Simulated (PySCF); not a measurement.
Gas-phase reaction: Ga(CH3)2Cl = GaCl + H + C2H5

Method: PySCF energies plus ideal-gas RRHO corrections (1 bar). † marks an energy on the PBE0/def2-TZVP geometry and frequencies. MP2 freezes the core. Open shells (unrestricted): H (multiplicity 2), C2H5 (multiplicity 2); the rest are closed-shell singlets. B3LYP is the form with VWN-RPA correlation. Ga: all electrons, no relativistic terms. Ga(CH3)2Cl: computed as isolated molecules; such fragments, hydroxides, amides, oligomers or adducts are transient or little studied in the gas. MP2 isn't extrapolated to the basis-set limit.

BLYP/def2-TZVP† gives ΔH°(298 K) = 393 kJ.

Question: What do MP2/def2-SVP†, HF/def2-TZVP†, B3LYP/def2-TZVP† give?

Answer: MP2/def2-SVP†: 453 kJ; HF/def2-TZVP†: 319 kJ; B3LYP/def2-TZVP†: 412 kJ. For scale, ΔH°(298 K) is 393 kJ at this level, 451 kJ at ωB97M-V/def2-TZVP†, and runs from 316 to 511 kJ over the 18 levels computed.
